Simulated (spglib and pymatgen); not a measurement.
Space group Pmmm (No. 47); a = 3.9267 Å, b = 4.9436 Å, c = 8.5141 Å, α = β = γ = 90.00°

```csv
atom,site,symmetry,x,y,z
Y,1a,mmm,0.0000,0.0000,0.0000
Y,1g,mmm,0.0000,0.5000,0.5000
Cu,2q,mm2,0.0000,0.0000,0.3298
Cu,2r,mm2,0.0000,0.5000,0.1679
Cu,1d,mmm,0.5000,0.0000,0.5000
Ni,1f,mmm,0.5000,0.5000,0.0000
Ni,4v,m..,0.5000,0.2507,0.2487
```

**Question.** Compute the powder pattern for Cu Kα radiation (λ = 1.54184 Å).

**Answer.** Simulated powder pattern, Cu Kα, λ = 1.54184 Å (kinematic, ideal powder, no thermal factors, no anomalous dispersion; the 30 strongest lines at most, above 1 %, up to 2θ = 90°):

```
2θ (°)  I/Imax (%)    hkl
------  ----------  -----
20.78          8.1  (011)
20.87          4.3  (002)
30.92           24  (111)
30.98          9.5  (102)
36.35           13  (020)
36.51           24  (013)
42.28           29  (022)
42.47           16  (004)
43.25           49  (120)
43.39          100  (113)
46.24           43  (200)
48.49           26  (122)
48.66           11  (104)
60.19          5.7  (220)
60.30           11  (213)
62.04          3.2  (131)
62.22          3.2  (124)
62.33          2.5  (115)
64.44           15  (222)
64.58          8.4  (204)
65.50          4.1  (033)
65.81          2.1  (006)
70.27           22  (133)
70.57           10  (106)
77.18          8.4  (040)
77.58           17  (026)
83.59          6.5  (320)
83.69           13  (313)
83.90          4.1  (233)
87.36          3.8  (322)
```

The structure is the DFT-relaxed one (GGA, GGA+U or r2SCAN) of Materials Project entry mp-1216156. Analysis: spglib and pymatgen, 0.01 Å.
